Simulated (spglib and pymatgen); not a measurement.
Simulated powder pattern, Co Kα, λ = 1.79026 Å (kinematic, ideal powder, no thermal factors, no anomalous dispersion; the 14 strongest lines at most, above 1 %, up to 2θ = 90°):

```tsv
2θ (°)	I/Imax (%)
16.71	50
23.86	48
33.78	47
33.89	65
37.91	30
41.78	48
48.52	71
48.61	79
48.85	100
55.00	18
57.90	18
65.92	14
71.32	37
81.60	18
```

Question: Pick the candidate that matches the pattern.
(A) Tb2FeCo3, R-3m, hexagonal axes (No. 166), a = b = 5.2126 Å, c = 11.9634 Å, α = β = 90.00°, γ = 120.00°
(B) Tb3AlN, Pm-3m (No. 221), a = b = c = 4.7829 Å, α = β = γ = 90.00°
(C) Tb(FeB)2, I4/mmm (No. 139), a = b = 3.4612 Å, c = 10.0208 Å, α = β = γ = 90.00°
(D) Tb(Al2Fe)4, I4/mmm (No. 139), a = b = 8.7135 Å, c = 4.9888 Å, α = β = γ = 90.00°

Answer: D, Tb(Al2Fe)4, I4/mmm (No. 139), a = b = 8.7135 Å, c = 4.9888 Å, α = β = γ = 90.00°

Other candidates: Tb(FeB)2, DFT-relaxed, Materials Project mp-12075; Tb2FeCo3, DFT-relaxed, Materials Project mp-1217710; Tb3AlN, DFT-relaxed, Materials Project mp-1018638.

Structure: Materials Project mp-3546, relaxed with DFT. Worked out with spglib and pymatgen to 0.01 Å.
